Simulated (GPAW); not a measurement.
rock-salt (TiN)1-x(ZrN)x, x = 0.875, N K edge of atom 4, with 1 Ti at 2.22 Å, 4 Zr at 2.27 Å and 1 Zr at 2.31 Å (distorted octahedral). Method: GPAW, LDA, excited-electron core hole (neutral cell), 16-atom cell with 6.4 Å between holes, 6×6×6 k points, dipole transitions, Gaussian full width 0.9 eV up to 4 eV, rising linearly to 3.5 eV at 25 eV.

```xyz
16
Lattice="0.0000 4.5358 4.5358 4.5358 0.0000 4.5358 4.5358 4.5358 0.0000" Properties=species:S:1:pos:R:3 pbc="T T T"
Zr    4.5376    9.0690    4.5383
N     2.2699    4.5306    4.5372
Zr    2.2694    6.7997    4.5378
N     4.5348    6.8005    4.4946
Zr    6.8066    9.0673    6.8051
N     4.5362    4.4883    6.8047
Zr    4.5366    6.7955    6.8031
N     6.8468    6.8010    6.8051
Ti    0.0059    2.2757    2.2764
N     2.2257    2.2661    2.2702
Zr    2.2665    4.5330    2.2703
N     4.5395    4.5738    2.2716
Zr    6.8057    6.8010    4.5378
N     4.5364    2.2657    4.5799
Zr    4.5360    4.5338    4.5386
N     6.8042    4.5334    4.5380
```

Energy from the lowest empty level; a common scale on which the isotropic spectrum has a mean of 1 over the first 20 eV.

| E (eV) | curve 1 | curve 2 |
| --- | --- | --- |
| -2.0 | 0.00 | 0.00 |
| -1.4 | 0.00 | 0.00 |
| -0.8 | 0.03 | 0.02 |
| -0.2 | 0.47 | 0.36 |
| 0.4 | 1.27 | 0.91 |
| 1.0 | 1.40 | 1.29 |
| 1.6 | 1.34 | 2.45 |
| 2.2 | 1.28 | 3.57 |
| 2.8 | 1.60 | 2.45 |
| 3.4 | 1.45 | 1.45 |
| 4.0 | 1.09 | 0.97 |
| 4.6 | 1.26 | 1.24 |
| 5.2 | 1.42 | 1.49 |
| 5.8 | 1.59 | 1.65 |
| 6.4 | 2.00 | 1.13 |
| 7.0 | 2.23 | 0.61 |
| 7.6 | 1.81 | 0.59 |
| 8.2 | 1.32 | 0.89 |
| 8.8 | 1.04 | 1.21 |
| 9.4 | 0.80 | 1.20 |
| 10.0 | 0.69 | 1.13 |
| 10.6 | 0.84 | 1.24 |
| 11.2 | 1.15 | 1.32 |
| 11.8 | 1.28 | 1.15 |
| 12.4 | 1.05 | 0.89 |
| 13.0 | 0.69 | 0.70 |
| 13.6 | 0.45 | 0.60 |
| 14.2 | 0.38 | 0.56 |
| 14.8 | 0.39 | 0.55 |
| 15.4 | 0.42 | 0.51 |
| 16.0 | 0.40 | 0.42 |
| 16.6 | 0.33 | 0.32 |
| 17.2 | 0.27 | 0.27 |
| 17.8 | 0.25 | 0.28 |
| 18.4 | 0.29 | 0.32 |
| 19.0 | 0.35 | 0.38 |
| 19.6 | 0.41 | 0.43 |
| 20.2 | 0.46 | 0.48 |
| 20.8 | 0.52 | 0.54 |
| 21.4 | 0.61 | 0.65 |
| 22.0 | 0.73 | 0.78 |
| 22.6 | 0.88 | 0.91 |
| 23.2 | 1.03 | 1.02 |
| 23.8 | 1.17 | 1.12 |
| 24.4 | 1.30 | 1.22 |
| 25.0 | 1.43 | 1.33 |
| 25.6 | 1.51 | 1.41 |
| 26.2 | 1.52 | 1.42 |
| 26.8 | 1.42 | 1.34 |
| 27.4 | 1.24 | 1.17 |
| 28.0 | 1.01 | 0.97 |
| 28.6 | 0.79 | 0.78 |
| 29.2 | 0.61 | 0.63 |
| 29.8 | 0.49 | 0.53 |

The curves are for the electric vector along different Cartesian axes of the cell as given, for this one atom. Which is which?

Curve 1: along x (the other in-plane axis gives the same curve within 3 %), main maxima 0.8 eV (1.41), 3.0 eV (1.65) and 6.9 eV (2.23). Curve 2: along z, main maxima 2.1 eV (3.58), 5.7 eV (1.66) and 11.1 eV (1.32). A K edge sees empty p states; the first features are N p mixed into the empty d states of the Ti and Zr neighbours, and the broad ones above probably into the cations' higher empty bands. Each direction probes the empty orbitals that point along it. The holes are only 6.4 Å apart, so the shape is probably not converged with cell size; no larger cell was run here. Lifetime broadening is put in by hand, and intensities beyond about 20 eV depend on it and on the partial waves.

Measured cost of this study's runs, whether or not they are used above (GPAW, LDA, Zr7TiN8, 16 atoms, k-mesh 4×4×4, cutoff 500 eV), all on 4 MPI ranks of Arm Neoverse V2, shared host:

| run | spectrum's k-mesh | empty bands | core hole | wall time |
| --- | --- | --- | --- | --- |
| SCF | – | – | – | 2.5 min |
| core-level spectrum | 6×6×6 | 137 | XCH | 15 min |

[Banner, clock and machine lines of the logs are left out without a mark of their own.]

[Logs are printed without paths, hosts, clocks, repeated set-up lines and the standing remarks that a program may print on its own settings, such as how far it seeks lower states.]

[Hosts, paths, dates, database ids (printed as entryN), source tags and the programs' standing remarks are cut or masked in the printed files.]

[Lists of maxima count a maximum above −3 eV only where it reaches 4 % of the highest in the window and stands out from its surroundings by 2 % of it (1.5 % where it reaches 55 %); shoulders and weaker maxima are passed over, and of the rest the first, up to two pre-edge ones and the few strongest are named.]
